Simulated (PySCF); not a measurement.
Isomers of C2H2O2. All species are isolated molecules in the gas phase. One relaxed conformer stands for each flexible species; it need not be the lowest. Strings in code marks are SMILES.

The HOMO from two functionals at the same geometries (B3LYP-D3(BJ)/def2-TZVP), both in PySCF: PBE-D3(BJ)/def2-TZVP and B3LYP-D3(BJ)/def2-TZVP. B3LYP has the VWN-RPA correlation part, as in Gaussian. 

```tsv
species	PBE-D3(BJ)/def2-TZVP (eV)	B3LYP-D3(BJ)/def2-TZVP (eV)
`O=C=CO`	-5.44	-6.54
`O=CC=O` (O–C–C–O torsion 180°)	-6.24	-7.65
`O1CC1=O`	-6.75	-8.10
```

Over these rows, drawn at random from the members with no instability flagged (it was tested for open shells, ions and some series alone), PBE minus B3LYP-D3(BJ): mean +1.29 eV, from +1.09 eV to +1.41 eV.
